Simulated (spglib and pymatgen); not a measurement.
Space group C2/m (No. 12); a = 15.226 Å, b = 3.558 Å, c = 9.408 Å, α = γ = 90.00°, β = 127.10°

| atom | site | symmetry | x | y | z |
|---|---|---|---|---|---|
| V | 4i | m | 0.3656 | 0.0000 | 0.5779 |
| V | 4i | m | 0.1469 | 0.0000 | 0.1499 |
| Ag | 4i | m | 0.1152 | 0.0000 | 0.7222 |
| O | 4i | m | 0.4997 | 0.0000 | 0.3115 |
| O | 4i | m | 0.3183 | 0.0000 | 0.3564 |
| O | 4i | m | 0.1784 | 0.0000 | 0.0136 |
| O | 2a | 2/m | 0.0000 | 0.0000 | 0.0000 |
| O | 4i | m | 0.1538 | 0.5000 | 0.2182 |
| O | 4i | m | 0.1659 | 0.0000 | 0.4098 |

Q: With the formal charges V +5, Ag +1, O -2, give the electrostatic site potentials and the Ewald energy per formula unit.

A: Ewald energy -839.49 eV per V4Ag2O11 (-80998 kJ/mol). Potentials: V (4i at 0.366, 0.000, 0.578) -48.14 V, V (4i at 0.147, 0.000, 0.150) -52.37 V, Ag (4i) -19.34 V, O (4i at 0.500, 0.000, 0.311) 23.31 V, O (4i at 0.318, 0.000, 0.356) 27.74 V, O (4i at 0.178, 0.000, 0.014) 18.49 V, O (2a) 31.29 V, O (4i at 0.154, 0.500, 0.218) 34.87 V, O (4i at 0.166, 0.000, 0.410) 38.75 V (zero of potential: the cell average). This is the point-charge term alone, without repulsion, polarisation or covalency.

Structure: Materials Project mp-19402, relaxed with DFT. Worked out with spglib and pymatgen to 0.01 Å.
